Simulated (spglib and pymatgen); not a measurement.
# RbSmSe₂: one structure

```
CELL_PARAMETERS angstrom
      2.15676     1.24521     7.95051
     -2.15676     1.24521     7.95051
      0.00000    -2.49041     7.95051
ATOMIC_POSITIONS crystal
  Rb 0.00000 0.00000 0.00000
  Sm 0.50000 0.50000 0.50000
  Se 0.23324 0.23324 0.23324
  Se 0.76676 0.76676 0.76676
```

Question: Compute the reciprocal basis b1, b2, b3 (a_i·b_j = 2π δ_ij).

Answer: rows in 1/Å:
```
 1.4566   0.8410   0.2634
-1.4566   0.8410   0.2634
 0.0000  -1.6820   0.2634
```

Zone volume 1.936 Å⁻³.

Question: Reduce the Γ-centred 10×10×10 Monkhorst–Pack mesh by symmetry and time reversal: how many points are left?

Answer: 116 of 1000.

Question: Give a standard band path and its points in this reciprocal basis.

Answer: This is not unique; one that fits is the path of Hinuma et al. (seekpath, lattice type hR1): Γ–T, T–H_2, H_0–L, L–Γ, Γ–S_0, S_2–F, F–Γ.

```
point      k1       k2      k3
-----  ------  -------  ------
Γ      0.0000   0.0000  0.0000
T      0.5000   0.5000  0.5000
H_2    0.8170   0.1830  0.5000
H_0    0.5000  -0.1830  0.1830
L      0.5000   0.0000  0.0000
S_0    0.3415  -0.3415  0.0000
S_2    0.6585   0.0000  0.3415
F      0.5000   0.0000  0.5000
```

Coordinates from mp-10780 of the Materials Project (computed, not measured). Analysis: spglib and pymatgen, 0.01 Å.
